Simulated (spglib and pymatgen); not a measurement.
Space group I4/mcm (No. 140); a = b = 5.3396 Å, c = 7.9168 Å, α = β = γ = 90.00°

```csv
atom,site,symmetry,x,y,z
Cr,8h,m.2m,0.3161,0.1839,0.0000
Cr,4a,422,0.0000,0.0000,0.2500
As,4b,-42m,0.0000,0.5000,0.2500
N,4c,4/m..,0.0000,0.0000,0.0000
```

### Question
Describe the stacking of atomic layers parallel to (110) and the surface mesh of an ideal cut.

### Answer
Surface mesh 5.470 Å × 5.470 Å, angle 92.7°, area 29.89 Å². The stacking repeats (up to a lateral shift) every 3.776 Å. Layers (atoms within 0.1 Å grouped), per mesh:

```json
[
 {"layer": "1", "height (Å)": "0.00", "atoms": "Cr", "gap to next (Å)": "0.50"},
 {"layer": "2", "height (Å)": "0.50", "atoms": "Cr2 N2", "gap to next (Å)": "0.50"},
 {"layer": "3", "height (Å)": "1.00", "atoms": "Cr", "gap to next (Å)": "1.39"},
 {"layer": "4", "height (Å)": "2.39", "atoms": "Cr2 As2", "gap to next (Å)": "1.39"}
]
```

Structure: Materials Project mp-22209, relaxed with DFT. By spglib and pymatgen, symprec 0.01 Å.
